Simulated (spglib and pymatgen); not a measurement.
The cell below is in an arbitrary setting: basis, origin, orientation and order of atoms are not standard.

```
CELL_PARAMETERS angstrom
      0.00000     0.00000    -4.80548
    -13.59193     5.56755     0.00000
     13.59193     0.00000     4.80548
ATOMIC_POSITIONS crystal
  Mg 0.16412 0.68917 0.22085
  Mg 0.16412 0.18917 0.22085
  Mg 0.29682 0.32187 0.85355
  Mg 0.29682 0.82187 0.85355
  O  0.09228 0.88517 0.00024
  O  0.97634 0.10439 0.73484
  O  0.68214 0.40665 0.53710
  O  0.37988 0.60439 0.73484
  O  0.02352 0.64300 0.42873
  O  0.08106 0.40665 0.33956
  O  0.74046 0.86804 0.64567
  O  0.92550 0.38517 0.83346
  O  0.43742 0.36804 0.64567
  O  0.79474 0.38517 0.00024
  O  0.53544 0.62587 0.24094
  O  0.18234 0.10439 0.53730
  O  0.62796 0.88517 0.83346
  O  0.36866 0.12587 0.07416
  O  0.27860 0.90665 0.53710
  O  0.48460 0.90665 0.33956
  O  0.66620 0.62587 0.07416
  O  0.21238 0.64300 0.92063
  O  0.51542 0.14300 0.92063
  O  0.83298 0.12587 0.24094
  O  0.72048 0.14300 0.42873
  O  0.77880 0.60439 0.53730
  O  0.94552 0.86804 0.15377
  O  0.24856 0.36804 0.15377
  V  0.95221 0.82196 0.51625
  V  0.49411 0.68908 0.55815
  V  0.62699 0.32196 0.19103
  V  0.50873 0.18908 0.55815
  V  0.81933 0.18908 0.88337
  V  0.83395 0.68908 0.88337
  V  0.64161 0.82196 0.19103
  V  0.96683 0.32196 0.51625
```

### Question
Find the space group, the conventional cell and the occupied Wyckoff positions.

### Answer
Orthorhombic, point group mmm, Pearson symbol oP36; the primitive cell holds 36 atoms. Sites, in one of the equivalent choices of origin:

Space group Pbcn (No. 60); a = 13.592 Å, b = 5.568 Å, c = 4.805 Å, α = β = γ = 90.00°

```json
[
 {"atom": "Mg", "site": "4c", "symmetry": ".2.", "x": "0.0000", "y": "0.1836", "z": "0.2500"},
 {"atom": "V", "site": "8d", "symmetry": "1", "x": "0.3374", "y": "0.1836", "z": "0.2427"},
 {"atom": "O", "site": "8d", "symmetry": "1", "x": "0.0988", "y": "0.4011", "z": "0.0482"},
 {"atom": "O", "site": "8d", "symmetry": "1", "x": "0.0834", "y": "0.1203", "z": "0.6012"},
 {"atom": "O", "site": "8d", "symmetry": "1", "x": "0.2460", "y": "0.3625", "z": "0.4015"}
]
```

The structure is the DFT-relaxed one (GGA, GGA+U or r2SCAN) of Materials Project entry mp-1196870. Worked out with spglib and pymatgen to 0.01 Å.
